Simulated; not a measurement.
**LiVPO4: paramagnetic NMR shifts**

Wanted: contact shifts and dipolar anisotropies of 7Li, 31P and 17O in paramagnetic LiVPO4 at 320 K.

Method: DFT, r2SCAN, plane-wave PAW, default files (PAW set soft_2), collinear spin, scalar-relativistic.

## Step 1: The starting structure

It takes space group Pnma (No. 62, orthorhombic). The conventional cell has a = 10.531 Å, b = 6.113 Å, c = 4.767 Å, α = 90.00°, β = 90.00°, γ = 90.00°. Nearest to V lie 6 O at 2.17 to 2.21 Å. Nearest to P lie 4 O at 1.53 to 1.57 Å. Nearest to O lie 1 P at 1.57 Å and 2 V at 2.18 to 2.21 Å and 1 Li at 2.18 Å. O has 1 P at 1.54 Å and 2 Li at 2.14 Å and 1 V at 2.17 Å nearest. Nearest to O lie 1 P at 1.53 Å and 1 V at 2.20 Å and 2 Li at 2.25 Å. Li has 6 O at 2.14 to 2.25 Å nearest. Farther neighbours and most contacts between anions are not listed.

The cell is a computed entry of the Materials Project; it need not be the form that is stable at ambient conditions. The atoms were relaxed beforehand at this level of theory at fixed cell, with all moments parallel.

## Step 2: The ferromagnetic state

With all V moments parallel, the spin density at each nucleus is that of the fully magnetised paramagnet.

input.yaml

```yaml
crystal:
  lattice:
    - [10.530618, 0.0, 0.0]
    - [0.0, 6.113251, 0.0]
    - [0.0, 0.0, 4.766696]
  atoms:
    - { symbol: V, position: [0.2245188458, 0.25, 0.5173122707], spin: 3.0 }
    - { symbol: V, position: [0.7245188458, 0.25, 0.9826877293], spin: 3.0 }
    - { symbol: V, position: [0.7754811542, 0.75, 0.4826877293], spin: 3.0 }
    - { symbol: V, position: [0.2754811542, 0.75, 0.0173122707], spin: 3.0 }
    - { symbol: P, position: [0.4066439519, 0.25, 0.0864740696] }
    - { symbol: P, position: [0.9066439519, 0.25, 0.4135259304] }
    - { symbol: P, position: [0.5933560481, 0.75, 0.9135259304] }
    - { symbol: P, position: [0.0933560481, 0.75, 0.5864740696] }
    - { symbol: O, position: [0.1621112883, 0.9510219172, 0.7231789656] }
    - { symbol: O, position: [0.5437961353, 0.25, 0.2009597351] }
    - { symbol: O, position: [0.0437961353, 0.25, 0.2990402649] }
    - { symbol: O, position: [0.9562038647, 0.75, 0.7009597351] }
    - { symbol: O, position: [0.599608044, 0.75, 0.2340435378] }
    - { symbol: O, position: [0.4562038647, 0.75, 0.7990402649] }
    - { symbol: O, position: [0.400391956, 0.25, 0.7659564622] }
    - { symbol: O, position: [0.099608044, 0.75, 0.2659564622] }
    - { symbol: O, position: [0.3378887117, 0.0489780828, 0.2231789656] }
    - { symbol: O, position: [0.8378887117, 0.4510219172, 0.2768210344] }
    - { symbol: O, position: [0.900391956, 0.25, 0.7340435378] }
    - { symbol: O, position: [0.8378887117, 0.0489780828, 0.2768210344] }
    - { symbol: O, position: [0.6621112883, 0.9510219172, 0.7768210344] }
    - { symbol: O, position: [0.1621112883, 0.5489780828, 0.7231789656] }
    - { symbol: O, position: [0.3378887117, 0.4510219172, 0.2231789656] }
    - { symbol: O, position: [0.6621112883, 0.5489780828, 0.7768210344] }
    - { symbol: Li, position: [0.5, 0.5, 0.5] }
    - { symbol: Li, position: [0.0, 0.5, 0.0] }
    - { symbol: Li, position: [0.5, 0.0, 0.5] }
    - { symbol: Li, position: [0.0, 0.0, 0.0] }
magnetization:
  spin_polarized: true
kpoints:
  mp_grid: { grid: [3, 4, 5] }
scf:
  lower_state_search: "off"
  occupations: { method: fermi_dirac, width: 0.02 }
hamiltonian:
  xc: r2scan
output:
  efg:
    contact_densities: true
    quadrupole_moments_barn: { V: -0.052, O: -0.02558, Li: -0.0401 }
  forces: false
  write_density: true
  write_potential: true
  elf: true
  volumetric_format: npy
```

Command:

```console
$ dft run input.yaml --threads 4 --pin off --max-ram 16384MiB --backend cpu --events-out ev --progress --plain --runs-dir out
```

Numbers of over 12 decimals in the logs are rounded to 6 here.

The log of the run:

```text
[a pick of lines, long numbers rounded; other set-up, energy and force rows are left out]
Functional definition: r2SCAN
Crystal: 28 atoms, lattice volume = 306.862 Å³
Basis set: ecut = 500 eV, 7809 PW (Γ), exchange–correlation on 320×180×144 points (64 copies of the dense FFT grid, shifted against one another)
Symmetry: 8 space group operations
Magnetic group: BNS 62.441 (UNI 539), of the structure as read, at distance tolerance 6.7e-5 Å
k-points: 18 of 60
Functional: x = r2scan, c = r2scan; τ floored in thin density (d = 2e-4 eV/Å³)
SCF iter   1: F=-24581.095860 eV  HF=-24665.727535 eV  |F-HF|=8.46e1  |Δ(HF+E_count)|=         —  Δρ=1.07e-1 (↑1.07e-1 ↓5.48e-2)  dr2=1.02e2  dr2_τ=8.90e-1  dr2_m=3.00e0  M=12.000 μB ∫|m|=14.748 μB  β_m=0.30  ethr=3.10e-3  ⟨swp⟩=6.9  Hψ=19675  notcnv=0  defer=149
preconditioner: auto → Resta (q_TF=auto, 2.496 Å⁻¹)  ε∞=4.2  [insulator: Δε(μ)=0.280 eV  Ē_g=13.966 eV  σ=0.020 eV  W_gap=1.00  n_scr=78 (ndim 8)  ℏωp=25.1 eV  f_vac=0.000  D(μ)=0.01/eV (n_scr^D=0)  ε∞_Penn≈4.2]
SCF iter   2: F=-24643.303046 eV  HF=-24650.188632 eV  |F-HF|=6.89e0  |Δ(HF+E_count)|=    1.55e1  Δρ=4.43e-2 (↑4.43e-2 ↓3.17e-2)  dr2=1.66e1  dr2_τ=2.30e-1  dr2_m=6.79e-1  M=12.000 μB ∫|m|=12.818 μB  β_m=0.30  ethr=3.10e-3  ⟨swp⟩=3.5  Hψ=9658  notcnv=0  defer=861  κ⁻¹=1.0e0(r=1)
SCF iter   3: F=-24648.811895 eV  HF=-24649.019243 eV  |F-HF|=2.07e-1  |Δ(HF+E_count)|=    1.17e0  Δρ=2.76e-2 (↑2.76e-2 ↓1.87e-2)  dr2=4.53e0  dr2_τ=6.95e-2  dr2_m=3.92e-1  M=12.000 μB ∫|m|=12.549 μB  β_m=0.30  ethr=3.10e-3  ⟨swp⟩=3.1  Hψ=7450  notcnv=0  defer=856  κ⁻¹=4.9e-2(r=2)
SCF iter   4: F=-24650.205429 eV  HF=-24649.476092 eV  |F-HF|=7.29e-1  |Δ(HF+E_count)|=   4.57e-1  Δρ=1.68e-2 (↑1.68e-2 ↓1.10e-2)  dr2=6.45e-1  dr2_τ=3.09e-2  dr2_m=2.51e-1  M=12.000 μB ∫|m|=12.407 μB  β_m=1.20  ethr=2.52e-3  ⟨swp⟩=3.9  Hψ=7705  notcnv=0  defer=850
SCF iter   5: F=-24650.328227 eV  HF=-24649.910520 eV  |F-HF|=4.18e-1  |Δ(HF+E_count)|=   4.34e-1  Δρ=7.92e-3 (↑7.65e-3 ↓7.92e-3)  dr2=3.86e-1  dr2_τ=9.08e-3  dr2_m=1.20e-3  M=12.000 μB ∫|m|=12.321 μB  β_m=1.20  ethr=3.58e-4  ⟨swp⟩=4.7  Hψ=9306  notcnv=0  defer=829  κ⁻¹=1.0e0(r=1)
SCF iter   6: F=-24650.358653 eV  HF=-24650.183578 eV  |F-HF|=1.75e-1  |Δ(HF+E_count)|=   2.73e-1  Δρ=5.18e-3 (↑5.06e-3 ↓5.18e-3)  dr2=1.98e-1  dr2_τ=3.87e-3  dr2_m=3.47e-4  M=12.000 μB ∫|m|=12.273 μB  β_m=1.20  ethr=2.15e-4  ⟨swp⟩=3.1  Hψ=4827  notcnv=0  defer=823  κ⁻¹=1.1e-1(r=2)
SCF iter   7: F=-24650.378326 eV  HF=-24650.377254 eV  |F-HF|=1.07e-3  |Δ(HF+E_count)|=   1.94e-1  Δρ=1.31e-3 (↑9.99e-4 ↓1.31e-3)  dr2=1.62e-2  dr2_τ=1.94e-4  dr2_m=1.05e-3  M=12.000 μB ∫|m|=12.221 μB  β_m=1.20  ethr=1.10e-4  ⟨swp⟩=4.3  Hψ=8183  notcnv=0  defer=823  κ⁻¹=1.8e-2(r=3)
SCF iter   8: F=-24650.381271 eV  HF=-24650.374947 eV  |F-HF|=6.32e-3  |Δ(HF+E_count)|=   2.31e-3  Δρ=7.20e-4 (↑6.50e-4 ↓7.20e-4)  dr2=3.97e-3  dr2_τ=9.80e-5  dr2_m=2.71e-5  M=12.000 μB ∫|m|=12.219 μB  β_m=1.20  ethr=9.01e-6  ⟨swp⟩=3.4  Hψ=7909  notcnv=0  defer=823  κ⁻¹=1.2e-2(r=4)
SCF iter   9: F=-24650.382265 eV  HF=-24650.378496 eV  |F-HF|=3.77e-3  |Δ(HF+E_count)|=   3.55e-3  Δρ=4.66e-4 (↑4.66e-4 ↓4.50e-4)  dr2=1.40e-3  dr2_τ=4.07e-5  dr2_m=1.62e-6  M=12.000 μB ∫|m|=12.222 μB  β_m=1.20  ethr=2.21e-6  ⟨swp⟩=3.6  Hψ=7531  notcnv=0  defer=823  κ⁻¹=1.1e-3(r=5)
SCF iter  10: F=-24650.382550 eV  HF=-24650.381904 eV  |F-HF|=6.46e-4  |Δ(HF+E_count)|=   3.41e-3  Δρ=2.34e-4 (↑2.28e-4 ↓2.34e-4)  dr2=4.15e-4  dr2_τ=1.03e-5  dr2_m=1.26e-6  M=12.000 μB ∫|m|=12.225 μB  β_m=1.20  ethr=7.80e-7  ⟨swp⟩=2.7  Hψ=7517  notcnv=0  defer=823  κ⁻¹=2.9e-4(r=6)
SCF iter  11: F=-24650.382603 eV  HF=-24650.382587 eV  |F-HF|=1.58e-5  |Δ(HF+E_count)|=   6.83e-4  Δρ=7.04e-5 (↑7.04e-5 ↓6.38e-5)  dr2=5.37e-5  dr2_τ=9.10e-7  dr2_m=5.88e-7  M=12.000 μB ∫|m|=12.227 μB  β_m=1.20  ethr=2.31e-7  ⟨swp⟩=2.7  Hψ=7552  notcnv=0  defer=823  κ⁻¹=6.0e-5(r=7)
SCF iter  12: F=-24650.382601 eV  HF=-24650.382579 eV  |F-HF|=2.16e-5  |Δ(HF+E_count)|=   7.95e-6  Δρ=4.49e-5 (↑4.49e-5 ↓3.57e-5)  dr2=1.70e-5  dr2_τ=3.29e-7  dr2_m=6.41e-7  M=12.000 μB ∫|m|=12.228 μB  β_m=1.20  ethr=2.99e-8  ⟨swp⟩=1.9  Hψ=5951  notcnv=0  defer=823  κ⁻¹=1.2e-5(r=8)
SCF iter  13: F=-24650.382606 eV  HF=-24650.382601 eV  |F-HF|=4.78e-6  |Δ(HF+E_count)|=   2.17e-5  Δρ=1.73e-5 (↑1.73e-5 ↓1.57e-5)  dr2=2.49e-6  dr2_τ=6.59e-8  dr2_m=4.96e-8  M=12.000 μB ∫|m|=12.227 μB  β_m=1.20  ethr=9.44e-9  ⟨swp⟩=2.1  Hψ=6868  notcnv=0  defer=823  κ⁻¹=1.1e-5(r=8)
SCF iter  14: F=-24650.382606 eV  HF=-24650.382605 eV  |F-HF|=1.02e-6  |Δ(HF+E_count)|=   4.27e-6  Δρ=1.01e-5 (↑1.01e-5 ↓9.42e-6)  dr2=8.58e-7  dr2_τ=1.69e-8  dr2_m=5.69e-9  M=12.000 μB ∫|m|=12.227 μB  β_m=1.20  ethr=1.38e-9  ⟨swp⟩=2.6  Hψ=7074  notcnv=0  defer=822  κ⁻¹=1.8e-6(r=8)
SCF iter  15: F=-24650.382606 eV  HF=-24650.382606 eV  |F-HF|=4.66e-8  |Δ(HF+E_count)|=   1.12e-6  Δρ=4.54e-6 (↑4.54e-6 ↓4.30e-6)  dr2=2.01e-7  dr2_τ=4.59e-9  dr2_m=5.38e-9  M=12.000 μB ∫|m|=12.227 μB  β_m=1.20  ethr=4.77e-10  ⟨swp⟩=2.4  Hψ=6990  notcnv=0  defer=822  κ⁻¹=7.0e-6(r=8)
SCF iter  16: F=-24650.382606 eV  HF=-24650.382606 eV  |F-HF|=3.54e-9  |Δ(HF+E_count)|=   7.70e-8  Δρ=1.81e-6 (↑1.77e-6 ↓1.81e-6)  dr2=2.90e-8  dr2_τ=1.07e-9  dr2_m=8.46e-10  M=12.000 μB ∫|m|=12.227 μB  ethr=5.56e-11  ⟨swp⟩=15.2  Hψ=22968  notcnv=0
[...]
atom  10  O  V_zz =    +8.788972   η = 0.2566   by run symmetry: allowed   C_q = -5.4362 MHz
            electrostatic potential = -621.546049 V   contact ρ = 2150.828187 e/Å³   contact ρ_s (e/Å³): all electrons -0.009608, valence +0.002248
  atom  11  O  V_zz =    +8.788972   η = 0.2566   by run symmetry: allowed   C_q = -5.4362 MHz
            electrostatic potential = -621.546049 V   contact ρ = 2150.828187 e/Å³   contact ρ_s (e/Å³): all electrons -0.009608, valence +0.002248
  atom  12  O  V_zz =    +8.788972   η = 0.2566   by run symmetry: allowed   C_q = -5.4362 MHz
            electrostatic potential = -621.546049 V   contact ρ = 2150.828187 e/Å³   contact ρ_s (e/Å³): all electrons -0.009608, valence +0.002248
  atom  13  O  V_zz =    +8.723422   η = 0.2413   by run symmetry: allowed   C_q = -5.3956 MHz
            electrostatic potential = -621.398976 V   contact ρ = 2150.951226 e/Å³   contact ρ_s (e/Å³): all electrons -0.000792, valence +0.010419
  atom  14  O  V_zz =    +8.788972   η = 0.2566   by run symmetry: allowed   C_q = -5.4362 MHz
            electrostatic potential = -621.546049 V   contact ρ = 2150.828187 e/Å³   contact ρ_s (e/Å³): all electrons -0.009608, valence +0.002248
  atom  15  O  V_zz =    +8.723422   η = 0.2413   by run symmetry: allowed   C_q = -5.3956 MHz
            electrostatic potential = -621.398976 V   contact ρ = 2150.951226 e/Å³   contact ρ_s (e/Å³): all electrons -0.000792, valence +0.010419
  atom  16  O  V_zz =    +8.723422   η = 0.2413   by run symmetry: allowed   C_q = -5.3956 MHz
            electrostatic potential = -621.398976 V   contact ρ = 2150.951226 e/Å³   contact ρ_s (e/Å³): all electrons -0.000792, valence +0.010419
  atom  17  O  V_zz =    +8.377528   η = 0.4359   by run symmetry: allowed   C_q = -5.1817 MHz
            electrostatic potential = -621.271835 V   contact ρ = 2150.820543 e/Å³   contact ρ_s (e/Å³): all electrons -0.012157, valence +0.012009
  atom  18  O  V_zz =    +8.377528   η = 0.4359   by run symmetry: allowed   C_q = -5.1817 MHz
            electrostatic potential = -621.271835 V   contact ρ = 2150.820543 e/Å³   contact ρ_s (e/Å³): all electrons -0.012157, valence +0.012009
  atom  19  O  V_zz =    +8.723422   η = 0.2413   by run symmetry: allowed   C_q = -5.3956 MHz
            electrostatic potential = -621.398976 V   contact ρ = 2150.951226 e/Å³   contact ρ_s (e/Å³): all electrons -0.000792, valence +0.010419
  atom  20  O  V_zz =    +8.377528   η = 0.4359   by run symmetry: allowed   C_q = -5.1817 MHz
            electrostatic potential = -621.271835 V   contact ρ = 2150.820543 e/Å³   contact ρ_s (e/Å³): all electrons -0.012157, valence +0.012009
  atom  21  O  V_zz =    +8.377528   η = 0.4359   by run symmetry: allowed   C_q = -5.1817 MHz
            electrostatic potential = -621.271835 V   contact ρ = 2150.820543 e/Å³   contact ρ_s (e/Å³): all electrons -0.012157, valence +0.012009
  atom  22  O  V_zz =    +8.377528   η = 0.4359   by run symmetry: allowed   C_q = -5.1817 MHz
            electrostatic potential = -621.271835 V   contact ρ = 2150.820543 e/Å³   contact ρ_s (e/Å³): all electrons -0.012157, valence +0.012009
  atom  23  O  V_zz =    +8.377528   η = 0.4359   by run symmetry: allowed   C_q = -5.1817 MHz
            electrostatic potential = -621.271835 V   contact ρ = 2150.820543 e/Å³   contact ρ_s (e/Å³): all electrons -0.012157, valence +0.012009
  atom  24  O  V_zz =    +8.377528   η = 0.4359   by run symmetry: allowed   C_q = -5.1817 MHz
            electrostatic potential = -621.271835 V   contact ρ = 2150.820543 e/Å³   contact ρ_s (e/Å³): all electrons -0.012157, valence +0.012009
  atom  25  Li V_zz =    -0.059061   η = 0.2032   by run symmetry: allowed   C_q = +0.0573 MHz
            electrostatic potential = -169.871562 V   contact ρ = 93.924386 e/Å³   contact ρ_s (e/Å³): all electrons +0.004620, valence +0.004208
  atom  26  Li V_zz =    -0.059061   η = 0.2032   by run symmetry: allowed   C_q = +0.0573 MHz
            electrostatic potential = -169.871562 V   contact ρ = 93.924386 e/Å³   contact ρ_s (e/Å³): all electrons +0.004620, valence +0.004208
  atom  27  Li V_zz =    -0.059061   η = 0.2032   by run symmetry: allowed   C_q = +0.0573 MHz
            electrostatic potential = -169.871562 V   contact ρ = 93.924386 e/Å³   contact ρ_s (e/Å³): all electrons +0.004620, valence +0.004208
  atom  28  Li V_zz =    -0.059061   η = 0.2032   by run symmetry: allowed   C_q = +0.0573 MHz
            electrostatic potential = -169.871562 V   contact ρ = 93.924386 e/Å³   contact ρ_s (e/Å³): all electrons +0.004620, valence +0.004208
--- Band table (eV; the first three rows and the last of 36) ---
  k-point 0 ↑: bands = ["-58.4945", "-58.4945", "-58.4936", "-58.4936", "-39.2188", "-39.2188", "-39.2116", "-39.2116", "-31.4155", "-31.4154", "-31.4036", "-31.4035", "-31.3655", "-31.3654", "-31.3609", "-31.3607", "-31.3583", "-31.3581", "-31.3467", "-31.3467", "-16.4220", "-16.2684", "-16.2014", "-16.1134", "-13.7990", "-13.7874", "-13.7597", "-13.7322", "-13.7274", "-13.6749", "-13.6565", "-13.6264", "-13.6250",  [...]
  k-point 1 ↑: bands = ["-58.4944", "-58.4944", "-58.4937", "-58.4937", "-39.2188", "-39.2188", "-39.2115", "-39.2115", "-31.4145", "-31.4144", "-31.4049", "-31.4048", "-31.3637", "-31.3636", "-31.3607", "-31.3605", "-31.3586", "-31.3585", "-31.3485", "-31.3485", "-16.3806", "-16.2535", "-16.1620", "-16.0889", "-13.8536", "-13.8387", "-13.8097", "-13.7881", "-13.7089", "-13.6722", "-13.6476", "-13.6321", "-13.6258",  [...]
  k-point 2 ↑: bands = ["-58.4942", "-58.4942", "-58.4939", "-58.4939", "-39.2188", "-39.2188", "-39.2115", "-39.2115", "-31.4117", "-31.4117", "-31.4081", "-31.4080", "-31.3601", "-31.3600", "-31.3593", "-31.3592", "-31.3589", "-31.3589", "-31.3532", "-31.3531", "-16.2944", "-16.2440", "-16.0854", "-16.0562", "-13.9378", "-13.9308", "-13.8897", "-13.8879", "-13.6681", "-13.6619", "-13.6467", "-13.6335", "-13.6295",  [...]
  k-point 17 ↓: bands = ["-55.3580", "-55.3580", "-55.3580", "-55.3580", "-39.2140", "-39.2140", "-39.2140", "-39.2140", "-28.2079", "-28.2079", "-28.2078", "-28.2078", "-28.1876", "-28.1876", "-28.1875", "-28.1875", "-28.0694", "-28.0694", "-28.0693", "-28.0693", "-16.1364", "-16.1364", "-16.1277", "-16.1277", "-13.9035", "-13.9035", "-13.8923", "-13.8923", "-13.6588", "-13.6588", "-13.6431", "-13.6431", "-13.5463", [...]
[key lines of the parts left out:]
SCF converged after 16 iterations
Magnetization: 12.0000 μB (96.0000 up, 84.0000 down)
Free energy (F): -24650.382606 eV
Fermi energy:    9.724072 eV
```

Elapsed: 91 s, on 4 threads of Intel Xeon Platinum 8259CL at 2.50GHz (Skylake/Cascade Lake), shared host; peak memory 2.6 GiB; 5.7 min of CPU time.

The cell holds 12.00 μB on 4 V, so S = 1.50. The contact field is B = (2μ₀/3) μB ρ_s, 7.769 T for 1 e/Å³, and A_iso = γB/(2πS) sums over all ions. The valence part leaves out the polarisation of the shells that the files keep in the core (H has none; for Li and Na most or all inner electrons count as valence):

| site | atom | atoms in cell | links to V | field (T) | valence part (T) | A_iso (MHz) |
| --- | --- | --- | --- | --- | --- | --- |
| Li | 25 | 4 | 6 V through links of 95 to 97° (4) and 113 to 121° (4) | 0.0359 | 0.0327 | 0.396 |
| P | 5 | 4 | 5 V through links of 94° (2) and 125 to 131° (4) | 3.02 | 2.91 | 34.8 |
| O(1) | 9 | 8 | bonded to 2 V at 2.18 to 2.21 Å | -0.0945 | 0.0933 | 0.364 |
| O(2) | 10 | 4 | bonded to 1 V at 2.17 Å | -0.0746 | 0.0175 | 0.287 |
| O(3) | 13 | 4 | bonded to 1 V at 2.20 Å | -0.00615 | 0.0809 | 0.0237 |

Spin density in the ac plane at fractional y = 0.250, with atoms of V and P and O within 0.2 Å of it.

Ten even steps from '_' (0.0 e/Å³) to '@' (2.5 e/Å³), each cell a mean:
```
______________________________________..==@@%%::____________
________________________________________::==--______________
__________________________________________....______________
____________....____________________________________________
__________::====____________________________________________
________..==@@@@::__________________________________________
__________::@@@@++..________________________________________
____________--==::__________________________________________
____________....____________________________________________
____________________________________________________________
__________________________________________....______________
__________________________________________====::____________
________________________________________::@@@@++..__________
```
Columns run along a (10.5 Å), rows up along c (4.8 Å). Atoms in or near the plane, at fractional coordinates: V at (0.22, 0.52), V at (0.72, 0.98), P at (0.41, 0.09), P at (0.91, 0.41), O at (0.54, 0.20), O at (0.04, 0.30), O at (0.40, 0.77), O at (0.90, 0.73).

[end of part 1 of 2]

[Logs are printed without paths, hosts, clocks, repeated set-up lines and the standing remarks that a program may print on its own settings, such as how far it seeks lower states.]

[Hosts, paths, dates, database ids (printed as entryN), source tags and the programs' standing remarks are cut or masked in the printed files.]
